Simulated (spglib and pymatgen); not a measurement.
Ba6Nb2Ir(ClO6)2: one structure

This cell was written in a non-standard basis with a shifted origin.

```xyz
23
Lattice="3.0226 5.2354 0.0000 3.0226 5.2354 14.9888 6.0453 0.0000 0.0000" Properties=species:S:1:pos:R:3 pbc="T T T"
Ba     8.0070     5.0615     6.3388
Ba     4.9843     3.3163     3.9735
Ba     8.0070     5.0615    10.5491
Ba    11.0297    10.2968    14.9393
Ba     8.0070     8.5517    12.5741
Ba     4.9843     3.3163     8.3638
Cl     4.9843     3.3163     0.7629
Cl     8.0070     5.0615     3.1611
Ir     4.9844     6.8066     9.4564
Nb     4.9844     6.8066     6.6565
Nb     4.9844     6.8066    12.2563
O      6.5348     2.4211     5.8112
O      3.5879     6.0003     8.2154
O      4.9844     5.1941    10.6975
O      3.4339     2.4211     5.8112
O      6.4565     5.9566    13.1017
O      3.5122     5.9566    13.1017
O      1.9617     3.1837     8.2154
O      9.6332     7.6128    10.6975
O      4.9844     5.1066     5.8112
O      6.3808     6.0003     8.2154
O      6.3808     7.6128    10.6975
O      4.9844     8.5065    13.1017
```

Question: What is the symmetry of this crystal? Give space group, standard cell and sites.

Answer: Trigonal, point group -3m, Pearson symbol hP23; the primitive cell holds 23 atoms. Sites, in one of the equivalent choices of origin:

Space group P-3m1 (No. 164); a = 6.045 Å, b = 6.045 Å, c = 14.989 Å, α = 90.00°, β = 90.00°, γ = 120.00°

```json
[
 {"atom": "Ba", "site": "2d", "symmetry": "3m.", "x": "0.3333", "y": "0.6667", "z": "0.3658"},
 {"atom": "Ba", "site": "2d", "symmetry": "3m.", "x": "0.6667", "y": "0.3333", "z": "0.2080"},
 {"atom": "Ba", "site": "2d", "symmetry": "3m.", "x": "0.3333", "y": "0.6667", "z": "0.0729"},
 {"atom": "Nb", "site": "2c", "symmetry": "3m.", "x": "0.0000", "y": "0.0000", "z": "0.1868"},
 {"atom": "Ir", "site": "1a", "symmetry": "-3m.", "x": "0.0000", "y": "0.0000", "z": "0.0000"},
 {"atom": "Cl", "site": "2d", "symmetry": "3m.", "x": "0.6667", "y": "0.3333", "z": "0.4200"},
 {"atom": "O", "site": "6i", "symmetry": ".m.", "x": "0.3080", "y": "0.1540", "z": "0.0828"},
 {"atom": "O", "site": "6i", "symmetry": ".m.", "x": "0.1623", "y": "0.3247", "z": "0.2432"}
]
```

The structure is the DFT-relaxed one (GGA, GGA+U or r2SCAN) of Materials Project entry mp-558113. By spglib and pymatgen, symprec 0.01 Å.
